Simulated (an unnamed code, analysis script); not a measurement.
# Calculated records

```
! title: Energy of spin spirals in NiS
! method: PBE with U = 6 eV on Ni d, PAW set soft_2; spin spirals by the generalised Bloch theorem, no spin–orbit coupling (and 2 further levels or steps)
! program: the unnamed code and analysis script 1
! settings of one run: cutoff 420 eV, 12×12×4 k-mesh, Fermi-Dirac occupations, smearing width 0.05 eV, cone angle 90 °, directions locked on, wavevectors 8, starting moments 1.35 -1.35 0 0 μB
! notes: The database entry behind the starting cell differs from later determinations by our own check (about 0.4 % short). In doubt: warnings of the run leave room for a lower electronic state (unnamed code), so energies may not be the lowest and differences between runs may mislead. The program’s warnings: symmetry auto disabled. No spin model is given, since this treatment keeps to cells with one magnetic atom. States with other phases between the sublattices can lie lower than any point of this path.
! lowest point of the path: q = 0
! highest point: 153 meV a magnetic atom
CELL_PARAMETERS angstrom
3.42500 0.00000 0.00000
-1.71250 2.96614 0.00000
0.00000 0.00000 5.34000
ATOMIC_POSITIONS crystal
Ni 0.00000 0.00000 0.00000
Ni 0.00000 0.00000 0.50000
S 0.33333 0.66667 0.25000
S 0.66667 0.33333 0.75000
```

Wall times in the study that this comes from, which may hold more runs than are used here (unnamed code, NiS, 4 atoms, cutoff 420 eV), on shared hosts:

| run | level | k-mesh | hardware | runs | wall time |
| --- | --- | --- | --- | --- | --- |
| SCF | PBE+U, spin-polarised | 10×10×6 | 1 thread of Arm Neoverse V1 | 2 | 28 to 59 s each |
| SCF, from a saved state | PBE+U, spin spiral | 12×12×4 | 2 threads of Arm Neoverse V1 | 8 | 2.8 to 9.1 min each |

Each time is that of one step. Some steps read the files of earlier runs, which need not all be listed here.

[Logs and program files are shortened in this print: banners, set-up blocks, solver, clock and traceback lines can be left out without a mark of their own.]

[Logs are printed without paths, hosts, clocks, repeated set-up lines and the standing remarks that a program may print on its own settings, such as how far it seeks lower states.]

[Hosts, paths, dates, database ids (printed as entryN), source tags and the programs' standing remarks are cut or masked in the printed files.]
